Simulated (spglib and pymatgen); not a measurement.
Space group I4mm (No. 107); a = b = 3.823 Å, c = 12.523 Å, α = β = γ = 90.00°

| atom | site | symmetry | x | y | z |
|---|---|---|---|---|---|
| Sr | 2a | 4mm | 0.0000 | 0.0000 | 0.6428 |
| Nd | 2a | 4mm | 0.0000 | 0.0000 | 0.3607 |
| Co | 2a | 4mm | 0.0000 | 0.0000 | 0.0019 |
| O | 2a | 4mm | 0.0000 | 0.0000 | 0.8371 |
| O | 2a | 4mm | 0.0000 | 0.0000 | 0.1734 |
| O | 4b | 2mm. | 0.0000 | 0.5000 | 0.4920 |

**Question.** With the formal charges Sr +2, Nd +3, Co +3, O -2, give the electrostatic site potentials and the Ewald energy per formula unit.

**Answer.** Ewald energy -205.58 eV per SrNdCoO4 (-19836 kJ/mol). Potentials: Sr (2a) -20.27 V, Nd (2a) -28.17 V, Co (2a) -36.79 V, O (2a at 0.000, 0.000, 0.837) 20.55 V, O (2a at 0.000, 0.000, 0.173) 19.95 V, O (4b) 23.68 V (zero of potential: the cell average). This is the point-charge term alone, without repulsion, polarisation or covalency.

The structure is the DFT-relaxed one (GGA, GGA+U or r2SCAN) of Materials Project entry mp-1218151. Analysis: spglib and pymatgen, 0.01 Å.
